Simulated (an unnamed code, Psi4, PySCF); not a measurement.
H8Al2N2O4, singlet, geometry from GFN2-xTB (such geometries of metal compounds can be far from the true shape) (in this run its highest filled SCF level lies above zero, so its values depend strongly on the basis, on diffuse functions most of all). Base run: BLYP/STO-3G (PySCF).

Geometry (Å):
```xyz
16

Al     1.3620    -0.0049    -0.0420
Al    -1.3669    -0.0085     0.0173
N     -0.0028     1.3912     0.0610
H     -0.0211     2.0401    -0.7175
H      0.0154     1.9474     0.9082
O      2.1610    -0.0631     1.3967
H      2.5954    -0.0898     2.2318
O      2.0725     0.0568    -1.5263
H      2.4367     0.0931    -2.3940
N     -0.0016    -1.4059    -0.0591
H     -0.0181    -1.9849    -0.8910
H      0.0156    -2.0337     0.7366
O     -2.1007    -0.0743     1.4900
H     -2.5031    -0.1112     2.3407
O     -2.1441     0.0565    -1.4331
H     -2.5408     0.1054    -2.2858
```
Charge 0, spin multiplicity 1.
All else is at PySCF's defaults.

The same geometry, method and basis name were run in the unnamed code and Psi4 and PySCF, at each program's defaults and at the settings that a row names. The base is PySCF at its defaults. Differences at the defaults can come from grids, fitting, cores and function types together.

| code and settings | ΔE vs base (µEh) | basis functions | E (Eh) | SCF cycles | dipole (D) |
|---|---|---|---|---|---|
| PySCF, defaults (exact integrals, its default grid, spherical functions) | 0.0 | 56 | -888.48672 | 10 | 0.02 |
| Psi4, defaults (density fitting with its default set, its default grid, spherical functions) | -3515 | 56 | -888.49023 | 8 | 0.02 |
| unnamed code, defaults (factorised integrals, its default grid, spherical functions) | 7.6 | 56 | -888.48671 | - | - |
| PySCF, density fitting with def2-universal-jkfit | -3658 | 56 | -888.49038 | 10 | 0.02 |
| PySCF, fine grid | 10.8 | 56 | -888.48671 | 10 | 0.02 |
| Psi4, exact integrals, spherical functions, fine grid | 12.9 | 56 | -888.48671 | 10 | 0.02 |
| unnamed code, high accuracy | 9.8 | 56 | -888.48671 | - | - |
